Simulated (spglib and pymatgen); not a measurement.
Simulated powder pattern, Cu Kα1, λ = 1.54056 Å (kinematic, ideal powder, no thermal factors, no anomalous dispersion; the 14 strongest lines at most, above 1 %, up to 2θ = 90°):

```csv
2θ (°),I/Imax (%)
22.40,42
33.88,19
36.99,100
38.75,11
43.15,6.9
43.67,39
53.30,10.0
58.53,7.2
64.67,6.5
66.65,24
67.82,6.2
71.28,14
78.75,8.9
83.13,16
```

Question: Which structure gives this pattern?
A) Sm4CdPt, F-43m (No. 216), a = b = c = 13.9436 Å, α = β = γ = 90.00°
B) Y4CdPt, F-43m (No. 216), a = b = c = 13.7162 Å, α = β = γ = 90.00°
C) Ca3(Cd2Pt)4, Fm-3m (No. 225), a = b = c = 13.7373 Å, α = β = γ = 90.00°
D) Ho4CdPt, F-43m (No. 216), a = b = c = 13.5563 Å, α = β = γ = 90.00°

Answer: C, Ca3(Cd2Pt)4, Fm-3m (No. 225), a = b = c = 13.7373 Å, α = β = γ = 90.00°

Other candidates: Y4CdPt, DFT-relaxed, Materials Project mp-1207813; Sm4CdPt, DFT-relaxed, Materials Project mp-1208941; Ho4CdPt, DFT-relaxed, Materials Project mp-1212306.

The structure is the DFT-relaxed one (GGA, GGA+U or r2SCAN) of Materials Project entry mp-1192828. By spglib and pymatgen, symprec 0.01 Å.
